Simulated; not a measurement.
Defect: O vacancy in corundum, charge state +1. The step: a nearby O atom hops onto the vacant site; the atom moves 2.89 Å along (-0.30, -0.69, 0.00) of the unit cell; the moving atom starts with neighbours Al at 1.86, Al at 1.87, Al at 2.00, Al at 2.02 Å and ends with Al at 1.86, Al at 1.88, 2 Al at 2.00 Å. DFT values are from the program (plane-wave PAW, 420 eV unless said) in a cell of 120 host sites, spin-polarised, static, with no finite-size correction. The charge state is imposed; whether it is stable for some Fermi level was not computed. The spin state grew from a typed start, and others were not tried. Forms of the defect that were not tried may lie lower. For the PBE band: the program found a first-order saddle point.

```json
[
 {"Level": "CHGNet universal potential (has no charge state), its own band", "Forward barrier (eV)": "2.23", "Cost of the band or of the saddle's single point": "-"},
 {"Level": "PBE, the Γ point alone, band relaxed", "Forward barrier (eV)": "3.69", "Cost of the band or of the saddle's single point": "very roughly 30 core-minutes"},
 {"Level": "PBE, a 2×2×2 k-point mesh shifted by half a step along c, same geometries", "Forward barrier (eV)": "3.84", "Cost of the band or of the saddle's single point": "around 5 core-minutes (rough)"}
]
```

The program is an electronic-structure code.
